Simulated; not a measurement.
Species: AlH₂ (charge -1, singlet). 
Structure (B3LYP-D3(BJ)/def2-TZVP minimum search):
```
Al
H 1 1.7032
H 1 1.7032 2 92.82
```
Charge -1, spin multiplicity 1.

Basis-set convergence of Hartree-Fock and CCSD correlation energies (hartree) with the program. Valence correlation only, unless marked. Spin-orbit coupling is left out. No relativistic terms. This anion needs diffuse functions, which these sets lack.

The Hartree-Fock reference is unstable (checked in the largest basis), which strains HF and MP2. 

```csv
basis,functions,E(HF),"E(corr, CCSD)"
def2-SVP,28,-242.94002,-0.09782
def2-TZVPP,70,-243.02798,-0.12259
def2-QZVPP,130,?,?
```

Complete the blanks.


- def2-QZVPP, E(HF): -243.03869
- def2-QZVPP, E(corr, CCSD): -0.12684
